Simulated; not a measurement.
# SiO2 (Ima2): the dielectric response by several routes

Wanted: ε∞ of SiO2 (Ima2) from perturbation theory, a sum over states and the RPA step of G0W0, with cost.

Main program and level: unnamed code; linear response on LDA, plane waves, PAW.

### Step 1. The starting structure

The structure is orthorhombic, space group Ima2 (No. 46). Conventional cell: a = 10.217 Å, b = 7.958 Å, c = 4.957 Å, α = 90.00°, β = 90.00°, γ = 90.00°. Nearest to Si lie 4 O at 1.61 to 1.62 Å. Nearest to O lie 2 Si at 1.62 Å. O has 2 Si at 1.62 Å nearest. Nearest to O lie 2 Si at 1.61 Å. Farther neighbours and most contacts between anions are not listed.

As a file:

```cif
data_structure
_symmetry_space_group_name_H-M 'Ima2'
_symmetry_Int_Tables_number 46
_cell_length_a 10.2170
_cell_length_b 7.9579
_cell_length_c 4.9565
_cell_angle_alpha 90.000
_cell_angle_beta 90.000
_cell_angle_gamma 90.000
_cell_volume 402.99
loop_
_atom_site_label
_atom_site_type_symbol
_atom_site_symmetry_multiplicity
_atom_site_Wyckoff_symbol
_atom_site_fract_x
_atom_site_fract_y
_atom_site_fract_z
_atom_site_occupancy
Si1 Si 8 c 0.89817 0.35660 0.50000 1
O1 O 8 c 0.92067 0.19059 0.31523 1
O2 O 4 b 0.75000 0.42453 0.45843 1
O3 O 4 a 0.00000 0.50000 0.40569 1
```

The cell and positions come from the Crystallography Open Database and are kept as given unless a step says otherwise.

### Step 2. Response to a homogeneous field

The response to a uniform field gives ε∞, a yardstick for the screening that GW builds on its mesh.

This step: dielectric response by perturbation theory, LDA, plane waves, PAW; PAW set soft_1.

Contents of input.yaml:

```yaml
crystal:
  lattice:
    - [-5.1085, 3.97895, 2.47825]
    - [5.1085, -3.97895, 2.47825]
    - [5.1085, 3.97895, -2.47825]
  atoms:
    - { symbol: Si, position: [0.8566, 0.60183, 0.45843] }
    - { symbol: Si, position: [0.1434, 0.39817, 0.54157] }
    - { symbol: Si, position: [0.8566, 0.89817, 0.75477] }
    - { symbol: Si, position: [0.1434, 0.10183, 0.24523] }
    - { symbol: O, position: [0.87536, 0.7641, 0.26992] }
    - { symbol: O, position: [0.49418, 0.60544, 0.73008] }
    - { symbol: O, position: [0.87536, 0.10544, 0.61126] }
    - { symbol: O, position: [0.49418, 0.2641, 0.38874] }
    - { symbol: O, position: [0.9661, 0.79157, 0.67453] }
    - { symbol: O, position: [0.11704, 0.29157, 0.32547] }
    - { symbol: O, position: [0.09431, 0.59431, 0.5] }
    - { symbol: O, position: [0.09431, 0.09431, 0.0] }
kpoints:
  mp_grid: { grid: [6, 6, 6] }
hamiltonian:
  xc: lda
  pseudopotentials: { kind: paw, paw: { folder: soft_1 }, xc_functional: pbe }
scf:
  occupations: { method: fixed }
dielectric: {}
```

Run with:

```console
> dft run input.yaml --threads 3 --pin off --max-ram 92160MiB --backend cuda --events-out ev --progress --plain --runs-dir out --devices 1 --max-vram 13GiB
```

Numbers of over 12 decimals in the logs are rounded to 6 here.

Log:

```text
GPUs: using 1 of 1 available (devices: 1).
Engine: dft, x86_64-unknown-linux-gnu
Pseudopotentials: kind: paw
Pseudopotential: Si, paw, valence charge 4, recommended cutoff 420 eV (normal), soft_1/Si.paw
Pseudopotential: O, paw, valence charge 6, recommended cutoff 420 eV (normal), soft_1/O.paw
Functional definition: SPW92
  exchange = slater_x
  correlation = pw_c
device memory: the entry about to start is reckoned to put 4.5 GiB on a device that reports 43.0 GiB free (of which the cap on the GPU budget leaves the run 13.0 GiB)
GPU FFT provider: cuFFT
GPU libraries: cuBLAS 13.8.2, cuFFT 12.4.0, cuSOLVER 12.3.4
Crystal: 12 atoms, lattice volume = 201.496 Å³
Basis set: ecut = 420 eV, 3965 PW (Γ), exchange–correlation on 96×96×96 points (8 copies of the dense FFT grid, shifted against one another)
Bands: 44, of which v1, the nominal top of the filled ones, is band 32 counted from 1 (31 counted from 0)
Symmetry: 4 space group operations
k-points: 112 of 216 (irreducible under 1 space group operation, time reversal used)
Non-local potential: Si, projectors of the file, l = 0: 2, l = 1: 2, l = 2: 1
Non-local potential: O, projectors of the file, l = 0: 2, l = 1: 2, l = 2: 1
PAW form: soft (Blöchl's): semilocal exchange-correlation on the pseudo side does not see the compensation charge
PAW frozen core: Si, regenerated for the run's functional, and the local potential with it (the file was generated under x = pbe(κ = 0.804, μ = 0.219515), c = pbe(β = 0.066725))
PAW frozen core: O, regenerated for the run's functional, and the local potential with it (the file was generated under x = pbe(κ = 0.804, μ = 0.219515), c = pbe(β = 0.066725))
PAW one-centre angular grid: Si, 110 points (default); XC on 64 Gauss nodes
PAW one-centre angular grid: O, 110 points (default); XC on 64 Gauss nodes
Initial density: superposition of atomic densities (chi_scale 0.1, normalization cell, long waves kept (reshape's long-wave potential 0.04 eV rms))
Initial wavefunctions: pseudopotential atomic-orbital guess
GPU buffer pool allocated for 110592 grid points (all kernels)
GPU transforms: local potential and band sums: pruned to the plane-wave sphere, on 48×48×48
Functional: x = slater, c = lda
SCF iter   1: F=—  HF=-6896.831992 eV  |F-HF|=—  |Δ(HF+E_count)|=         —  Δρ=1.08e-1  dr2=2.11e1  ethr=3.10e-3  ⟨swp⟩=5.0  Hψ=20103  notcnv=0  defer=921
preconditioner: auto → Resta (q_TF=auto, 2.254 Å⁻¹)  ε∞=2.4  [insulator: Δε(μ)=7.282 eV  Ē_g=17.665 eV  n_scr=44 (ndim 8)  ℏωp=20.9 eV  f_vac=0.247  ε∞_Penn≈2.4]
SCF iter   2: F=—  HF=-6890.914337 eV  |F-HF|=—  |Δ(HF+E_count)|=    5.92e0  Δρ=3.93e-2  dr2=1.25e0  ethr=3.10e-3  ⟨swp⟩=3.8  Hψ=13452  notcnv=0  defer=985
SCF iter   3: F=—  HF=-6890.623454 eV  |F-HF|=—  |Δ(HF+E_count)|=   2.91e-1  Δρ=1.73e-2  dr2=3.69e-1  ethr=1.95e-3  ⟨swp⟩=3.0  Hψ=7374  notcnv=0  defer=1092
SCF iter   4: F=—  HF=-6890.538887 eV  |F-HF|=—  |Δ(HF+E_count)|=   8.46e-2  Δρ=1.32e-3  dr2=5.81e-3  ethr=5.77e-4  ⟨swp⟩=3.3  Hψ=8132  notcnv=0  defer=1114
SCF iter   5: F=—  HF=-6890.542672 eV  |F-HF|=—  |Δ(HF+E_count)|=   3.78e-3  Δρ=9.42e-4  dr2=1.60e-3  ethr=9.08e-6  ⟨swp⟩=3.6  Hψ=9197  notcnv=0  defer=1116
SCF iter   6: F=—  HF=-6890.542903 eV  |F-HF|=—  |Δ(HF+E_count)|=   2.31e-4  Δρ=3.61e-4  dr2=2.75e-4  ethr=2.49e-6  ⟨swp⟩=2.3  Hψ=7828  notcnv=0  defer=1120
SCF iter   7: F=—  HF=-6890.543131 eV  |F-HF|=—  |Δ(HF+E_count)|=   2.28e-4  Δρ=5.98e-5  dr2=1.63e-5  ethr=4.29e-7  ⟨swp⟩=2.1  Hψ=7198  notcnv=0  defer=1120
SCF iter   8: F=—  HF=-6890.543123 eV  |F-HF|=—  |Δ(HF+E_count)|=   8.32e-6  Δρ=1.57e-5  dr2=7.64e-7  ethr=2.55e-8  ⟨swp⟩=2.1  Hψ=6772  notcnv=0  defer=1073
SCF iter   9: F=—  HF=-6890.543407 eV  |F-HF|=—  |Δ(HF+E_count)|=   2.84e-4  Δρ=1.71e-5  dr2=4.40e-7  ethr=1.19e-9  ⟨swp⟩=2.0  Hψ=7852  notcnv=0  defer=754
SCF iter  10: F=—  HF=-6890.543407 eV  |F-HF|=—  |Δ(HF+E_count)|=   1.02e-8  Δρ=2.62e-6  dr2=1.24e-8  ethr=6.87e-10  ⟨swp⟩=2.0  Hψ=7306  notcnv=0  defer=772
SCF iter  11: F=—  HF=-6890.543407 eV  |F-HF|=—  |Δ(HF+E_count)|=   2.54e-8  Δρ=4.49e-7  dr2=4.78e-10  ethr=1.94e-11  ⟨swp⟩=2.0  Hψ=7037  notcnv=0  defer=776
SCF iter  12: F=-6890.543407 eV  HF=-6890.543407 eV  |F-HF|=6.00e-11  |Δ(HF+E_count)|=   1.45e-9  Δρ=1.83e-7  dr2=5.17e-11  ethr=1.00e-12  ⟨swp⟩=15.0  Hψ=26201  notcnv=0
SCF 1 converged in 12 iterations: F = -6890.543407 eV  dr2 = 5.17e-11
  greatest PAW one-centre occupation: 0.856 electrons in one spin orbital (limit 2), on the O atom at site 7 (counted from 0), in its partial waves of l = 0
the response reads at least the filled bands of the reference SCF and the lowest empty band at each k-point, and that SCF's band table does not vouch for those bands. The notice of the band table in this run's record says why
device memory: the entry about to start is reckoned to put 0.9 GiB on a device that reports 34.5 GiB free (of which the cap on the GPU budget leaves the run 12.7 GiB)
NSCF: frozen V_eff on 1 k-points
device memory: the entry about to start is reckoned to put 0.9 GiB on a device that reports 34.5 GiB free (of which the cap on the GPU budget leaves the run 12.7 GiB)
NSCF: frozen V_eff on 1 k-points
device memory: the entry about to start is reckoned to put 0.9 GiB on a device that reports 34.5 GiB free (of which the cap on the GPU budget leaves the run 12.7 GiB)
NSCF: frozen V_eff on 1 k-points
device memory: the entry about to start is reckoned to put 0.9 GiB on a device that reports 34.5 GiB free (of which the cap on the GPU budget leaves the run 12.7 GiB)
NSCF: frozen V_eff on 1 k-points
device memory: the entry about to start is reckoned to put 0.9 GiB on a device that reports 34.5 GiB free (of which the cap on the GPU budget leaves the run 12.7 GiB)
NSCF: frozen V_eff on 1 k-points
device memory: the entry about to start is reckoned to put 0.1 GiB (of the 0.5 GiB reckoned in all, the device holds 0.4 GiB already) on a device that reports 34.5 GiB free (of which the cap on the GPU budget leaves the run 12.7 GiB)
device memory: the entry about to start is reckoned to put 3.7 GiB (of the 4.1 GiB reckoned in all, the device holds 0.4 GiB already) on a device that reports 34.5 GiB free (of which the cap on the GPU budget leaves the run 12.7 GiB)
DFPT response loops at Γ: preconditioner auto → none (the input reference at scf.mixing.eps_inf says where Resta's filter doesn't serve); β = 0.50; Broyden in place of MSR1
SCF converged after 12 iterations
Free energy (F): -6890.543407 eV
Harris-Foulkes:  -6890.543407 eV  (|F-HF|=6.00e-11)
Internal energy: -6890.543407 eV  (E = F + TS)
E sigma→0 (E₀):  -6890.543407 eV
Fermi energy:    -0.399591 eV
--- Per-component energies (eV) ---
  E_band       = -459.171562
  E_kinetic    = 1543.938790
  E_local      = -5680.253094  (includes V_loc(G=0)·N_el)
  E_nonlocal   = 527.872506
  E_hartree    = 2222.404583
  E_xc         = -789.609199
  E_vxc        = -919.859257  (∫ρ·V_xc dr)
  E_paw        = -3163.715617  (= ΣΔE_a)
  E_vpaw       = -375.686853  (= ΣTr[D̂ρ^β])
  E_aug_tail   = 0.006818  (compensation charges beyond the density's cutoff)
  E_ewald      = -1552.300889
  E_core_change = 1.112695  (= ΣΔE_core)
  E_smearing   = -0.000000  (= −TS)
  E_closure    = -0.000000  (closes the sum)
  Σ components = -6890.543407   (vs F -6890.543407, Δ=0.00e0)
--- Band table (eV; the first three rows and the last of 112) ---
  k-point 0: bands = [... 28 lower, -1.2636, -1.1095, -0.8447, -0.6832, 5.2285, 8.6746, 8.6934, 8.7502, ... 8 higher]
  k-point 1: bands = [... 28 lower, -1.2838, -1.0652, -0.8357, -0.6517, 5.3990, 8.1899, 8.7116, 8.7173, ... 8 higher]
  k-point 2: bands = [... 28 lower, -1.2336, -1.0426, -0.7749, -0.6030, 5.8522, 7.4441, 8.6156, 8.7068, ... 8 higher]
  k-point 111: bands = [... 28 lower, -1.3955, -0.9810, -0.5105, -0.4875, 7.0862, 7.1689, 7.8617, 8.0395, ... 8 higher]
--- Dielectric response (ions clamped): 3 representative field directions + reference, on 112 of 216 k-points (Σ response iterations 29) ---
  k mesh reduced under 1 symmetry operation, with k and −k counted as one. Each operation leaves every solved perturbation unchanged. A smaller set is not considered because the run solves the response to a homogeneous field
  ε∞ (high-frequency dielectric tensor):
        2.091690     0.000000     0.000000
        0.000000     2.029153     0.000000
        0.000000     0.000000     2.128853
  Born effective charges Z* (e; rows j = field, columns β = displacement):
    site 0:
         3.30603   -0.42020   -0.11195
        -0.58684    3.00785    0.33520
         0.02002   -0.34398    3.30221
    site 1:
         3.30603   -0.42020    0.11195
        -0.58684    3.00785   -0.33520
        -0.02002    0.34398    3.30221
    site 2:
         3.30603    0.42020    0.11195
         0.58684    3.00785    0.33520
        -0.02002   -0.34398    3.30221
    site 3:
         3.30603    0.42020   -0.11195
         0.58684    3.00785   -0.33520
         0.02002    0.34398    3.30221
    site 4:
        -1.04552   -0.08295    0.00230
        -0.07977   -1.46465    0.71399
        -0.00737    0.76237   -2.24762
    site 5:
        -1.04552   -0.08295   -0.00230
        -0.07977   -1.46465   -0.71399
         0.00737   -0.76237   -2.24762
    site 6:
        -1.04552    0.08295   -0.00230
         0.07977   -1.46465    0.71399
         0.00737    0.76237   -2.24762
    site 7:
        -1.04552    0.08295    0.00230
         0.07977   -1.46465   -0.71399
        -0.00737   -0.76237   -2.24762
    site 8:
        -2.67166    0.00000    0.00000
         0.00000   -1.01596   -0.05466
         0.00000    0.05500   -1.06666
    site 9:
        -2.67166    0.00000    0.00000
         0.00000   -1.01596    0.05466
         0.00000   -0.05500   -1.06666
    site 10:
        -1.84935    1.18084    0.00000
         1.17607   -2.07044    0.00000
         0.00000   -0.00000   -1.04253
    site 11:
        -1.84935   -1.18084    0.00000
        -1.17607   -2.07044    0.00000
         0.00000   -0.00000   -1.04253
  Z* charge neutrality: 1.007e-5 e pre-enforcement
  k-mesh period / interband length: 29.7 Å / 1.02 Å = 29.22 at k = (0.0000, 0.0000, 0.0000), direct gap 5.912 eV — 14 or more, which is no proof of convergence
```

It took 63 s on 1 × NVIDIA H100 80GB HBM3 (shared by 6 runs) with 3 threads of AMD EPYC 7R13 (Zen 3), shared host; peak memory 3.5 GiB; 2.3 min of CPU time.

One over ε∞ averages 0.48, above the quarter of exact exchange in PBE0, which should therefore fall short.

High-frequency dielectric tensor:

```
2.09 0.00 0.00
0.00 2.03 0.00
0.00 0.00 2.13
```

Born effective charge (e), principal values of the symmetric part by kind of site:

| atom | atoms with these values | low | middle | high | mean |
| --- | --- | --- | --- | --- | --- |
| Si1 | 4 | 2.63 | 3.30 | 3.69 | 3.21 |
| O5 | 4 | -2.69 | -1.10 | -0.96 | -1.59 |
| O9 | 2 | -2.67 | -1.07 | -1.02 | -1.58 |
| O11 | 2 | -3.14 | -1.04 | -0.78 | -1.65 |

In full for Si1:

```
 3.31 -0.42 -0.11
-0.59  3.01  0.34
 0.02 -0.34  3.30
```

### Step 3. Independent-particle spectrum

The independent-particle spectrum shows where the oscillator strength lies, before excitons and local fields.

This step: independent-particle optics on LDA, plane waves, PAW; PAW set soft_1.

Changes to input.yaml since step 2:

```diff
@@ -25,2 +25,4 @@
   occupations: { method: fixed }
-dielectric: {}
+  n_extra_bands: 138
+output:
+  optics: { e_range: [0, 25], de: 0.1, sigma: 0.2 }
```

Log:

```text
[...]
GPUs: using 1 of 1 available (devices: 1).
[...]
GPU FFT provider: cuFFT
GPU libraries: cuBLAS 13.8.2, cuFFT 12.4.0, cuSOLVER 12.3.4
Crystal: 12 atoms, lattice volume = 201.496 Å³
Basis set: ecut = 420 eV, 3965 PW (Γ)
Bands: 170, of which v1, the nominal top of the filled ones, is band 32 counted from 1 (31 counted from 0)
Symmetry: 4 space group operations
[...]
k-points: 46 of 216 (time reversal used)
[...]
GPU buffer pool allocated for 110592 grid points (all kernels)
[...]
SCF iter   1: F=—  HF=-6896.833982 eV  |F-HF|=—  |Δ(HF+E_count)|=         —  Δρ=1.08e-1  dr2=2.11e1  ethr=3.10e-3  ⟨swp⟩=4.2  Hψ=28273  notcnv=0  defer=6225
[...]
SCF iter  13: F=-6890.543407 eV  HF=-6890.543407 eV  |F-HF|=9.09e-13  |Δ(HF+E_count)|=  1.00e-11  Δρ=2.13e-8  dr2=4.67e-13  ethr=1.00e-12  ⟨swp⟩=17.8  Hψ=81707  notcnv=0
SCF 1 converged in 13 iterations: F = -6890.543407 eV  dr2 = 4.67e-13
[...]
Optics k sum: 0 of 46 k-points
Optics k sum: 3 of 46 k-points
[...]
Optics k sum: 46 of 46 k-points
[...]
SCF converged after 13 iterations
Free energy (F): -6890.543407 eV
[...]
Internal energy: -6890.543407 eV  (E = F + TS)
E sigma→0 (E₀):  -6890.543407 eV
Fermi energy:    -0.399593 eV
[...]
--- Band table (eV; the first three rows and the last of 46) ---
  k-point 0: bands = [... 28 lower, -1.2636, -1.1095, -0.8447, -0.6832, 5.2285, 8.6746, 8.6934, 8.7502, ... 134 higher]
  k-point 1: bands = [... 28 lower, -1.2838, -1.0652, -0.8357, -0.6517, 5.3990, 8.1899, 8.7116, 8.7173, ... 134 higher]
  k-point 2: bands = [... 28 lower, -1.2336, -1.0426, -0.7749, -0.6030, 5.8522, 7.4441, 8.6156, 8.7068, ... 134 higher]
  k-point 45: bands = [... 28 lower, -1.3955, -0.9810, -0.5105, -0.4875, 7.0862, 7.1689, 7.8617, 8.0395, ... 134 higher]
```

It took 1.7 min on 1 × NVIDIA H100 80GB HBM3 (shared by 6 runs) with 3 threads; peak memory 3.7 GiB; 91 s of CPU time.

Numbers from this step:

```
ε∞ without local fields (xx, yy, zz)                                   : 2.232, 2.228, 2.252
electrons in the f-sum (xx, yy, zz)                                    : 46.00, 46.14, 46.20
bands in the explicit sum (the static value is completed to all bands) : 170
```

The sum gives ε∞ = 2.23 and 2.25 without local fields.

The ε₂ has structure finer than the step of the table below, so its rows give means over 0.5 eV, whole bins alone (the curve runs from 0 to 25 eV). Peaks (eV: height): xx 9.50: 3.38, 11.60: 2.02, 14.30: 2.70; yy 9.80: 2.58, 13.90: 2.36, 16.30: 1.88; zz 10.40: 2.70, 11.50: 2.59, 14.60: 2.19, 17.00: 2.24.

Independent particles, no local fields, Gaussian width 0.2 eV. ε₂ against photon energy; means over each step:

| photon energy (eV) | xx | yy | zz |
| --- | --- | --- | --- |
| 5.5 | 0 | 1.6e-4 | 6.5e-6 |
| 6.0 | 4.7e-4 | 0.00646 | 6.0e-4 |
| 6.5 | 0.00434 | 0.0158 | 0.00485 |
| 7.0 | 0.0549 | 0.0442 | 0.0553 |
| 7.5 | 0.277 | 0.292 | 0.418 |
| 8.0 | 0.717 | 0.708 | 0.787 |
| 8.5 | 1.06 | 1.02 | 1.07 |
| 9.0 | 1.73 | 1.65 | 1.62 |
| 9.5 | 3.14 | 2.34 | 2.20 |
| 10.0 | 2.35 | 2.39 | 2.50 |
| 10.5 | 1.69 | 1.99 | 2.61 |
| 11.0 | 1.68 | 1.96 | 2.29 |
| 11.5 | 1.94 | 2.05 | 2.44 |
| 12.0 | 1.81 | 1.94 | 1.97 |
| 12.5 | 1.54 | 1.95 | 1.55 |
| 13.0 | 1.59 | 1.87 | 1.59 |
| 13.5 | 1.81 | 1.97 | 1.75 |
| 14.0 | 2.27 | 2.28 | 1.86 |
| 14.5 | 2.60 | 2.09 | 2.08 |
| 15.0 | 2.33 | 1.69 | 1.76 |
| 15.5 | 1.93 | 1.51 | 1.69 |
| 16.0 | 1.52 | 1.69 | 1.75 |
| 16.5 | 1.45 | 1.81 | 1.73 |
| 17.0 | 1.41 | 1.74 | 2.13 |
| 17.5 | 1.38 | 1.67 | 1.70 |
| 18.0 | 1.44 | 1.31 | 1.56 |
| 18.5 | 1.29 | 1.12 | 1.25 |
| 19.0 | 1.13 | 1.00 | 0.945 |
| 19.5 | 0.967 | 0.966 | 0.831 |
| 20.0 | 0.840 | 0.902 | 0.814 |
| 20.5 | 0.830 | 0.868 | 0.781 |
| 21.0 | 0.732 | 0.729 | 0.689 |
| 21.5 | 0.715 | 0.670 | 0.592 |
| 22.0 | 0.657 | 0.601 | 0.569 |
| 22.5 | 0.541 | 0.584 | 0.525 |
| 23.0 | 0.499 | 0.533 | 0.500 |
| 23.5 | 0.453 | 0.484 | 0.448 |
| 24.0 | 0.423 | 0.422 | 0.433 |
| 24.5 | 0.403 | 0.394 | 0.407 |

Independent particles, no local fields, Gaussian width 0.2 eV. Loss function against photon energy; read off at these points:

| photon energy (eV) | xx | yy | zz |
| --- | --- | --- | --- |
| 5.0 | 0 | 0 | 0 |
| 6.0 | 4.3e-5 | 9.3e-4 | 6.1e-5 |
| 7.0 | 0.00547 | 0.00411 | 0.00329 |
| 8.0 | 0.0537 | 0.0558 | 0.0603 |
| 9.0 | 0.0833 | 0.0968 | 0.0967 |
| 10.0 | 0.301 | 0.226 | 0.184 |
| 11.0 | 0.235 | 0.226 | 0.257 |
| 12.0 | 0.317 | 0.286 | 0.365 |
| 13.0 | 0.288 | 0.313 | 0.329 |
| 14.0 | 0.256 | 0.337 | 0.355 |
| 15.0 | 0.398 | 0.503 | 0.480 |
| 16.0 | 0.647 | 0.427 | 0.469 |
| 17.0 | 0.623 | 0.521 | 0.420 |
| 18.0 | 0.628 | 0.781 | 0.619 |
| 19.0 | 0.838 | 0.934 | 1.08 |
| 20.0 | 1.05 | 0.998 | 1.06 |
| 21.0 | 1.16 | 1.26 | 1.32 |
| 21.3 | 1.14 | 1.22 | 1.37 |
| 22.0 | 1.25 | 1.30 | 1.30 |
| 22.4 | 1.38 | 1.18 | 1.24 |
| 23.0 | 1.26 | 1.24 | 1.25 |
| 23.5 | 1.24 | 1.32 | 1.20 |
| 24.0 | 1.10 | 1.19 | 1.12 |
| 25.0 | 1.01 | 1.03 | 1.09 |

Independent particles, no local fields, Gaussian width 0.2 eV. The ε₁ by photon energy:

| photon energy (eV) | xx | yy | zz |
| --- | --- | --- | --- |
| 0 | 2.21 | 2.21 | 2.23 |
| 1 | 2.22 | 2.22 | 2.24 |
| 2 | 2.24 | 2.24 | 2.27 |
| 3 | 2.29 | 2.29 | 2.31 |
| 4 | 2.36 | 2.36 | 2.39 |
| 5 | 2.48 | 2.47 | 2.51 |
| 6 | 2.67 | 2.66 | 2.70 |
| 7 | 3.07 | 3.03 | 3.15 |
| 8 | 3.59 | 3.50 | 3.52 |
| 9 | 4.05 | 3.76 | 3.77 |
| 10 | 1.52 | 2.20 | 2.71 |
| 11 | 2.08 | 2.20 | 1.93 |
| 12 | 1.56 | 1.74 | 1.21 |
| 13 | 1.73 | 1.57 | 1.51 |
| 14 | 1.93 | 1.21 | 1.34 |
| 15 | 0.638 | 0.724 | 0.776 |
| 16 | 0.338 | 1.05 | 0.796 |
| 17 | 0.536 | 0.564 | 0.560 |
| 18 | 0.436 | 0.0902 | 0.175 |
| 19 | 0.272 | 0.303 | 0.0585 |
| 20 | 0.302 | 0.291 | 0.301 |
| 21 | 0.323 | 0.235 | 0.225 |
| 22 | 0.302 | 0.329 | 0.335 |
| 23 | 0.382 | 0.386 | 0.388 |
| 24 | 0.455 | 0.421 | 0.445 |
| 25 | 0.481 | 0.463 | 0.446 |

[end of part 1 of 2]

[Paths, hosts, dates, memory and timing lines, banners, echoed tables and standing remarks are left out of the program output.]

[Logs are printed without paths, hosts, clocks, repeated set-up lines and the standing remarks that a program may print on its own settings, such as how far it seeks lower states.]

[Runs of the session that timed out or met a known fault of the program may be left out.]

[Cells called generated may have been cut or substituted from an entry of the Crystallography Open Database or the Materials Project.]

[Hosts, paths, dates, database ids (printed as entryN), source tags and the programs' standing remarks are cut or masked in the printed files.]
